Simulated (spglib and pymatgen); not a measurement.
Pr2ZrS5: orthorhombic, a = 11.6807 Å, b = 8.0729 Å, c = 7.4185 Å, α = 90.00°, β = 90.00°, γ = 90.00°.

**Question.** Compute d for (0 -1 3) and (-1 0 2) and their interplanar angle.

**Answer.** d(0 -1 3) = 2.364 Å, d(-1 0 2) = 3.535 Å, angle between normals 24.3°; both lie in the zone [-2 -3 -1].

**Question.** Give the spacings of the planes (310) and (120) and the angle between them.

**Answer.** d(310) = 3.507 Å, d(120) = 3.815 Å, angle between normals 45.2°; both lie in the zone [001].

**Question.** Give the spacings of the planes (-1 2 2) and (011) and the angle between them.

**Answer.** d(-1 2 2) = 2.659 Å, d(011) = 5.462 Å, angle between normals 13.2°; both lie in the zone [0 1 -1].

Coordinates from mp-1202195 of the Materials Project (computed, not measured). Analysis: spglib and pymatgen, 0.01 Å.
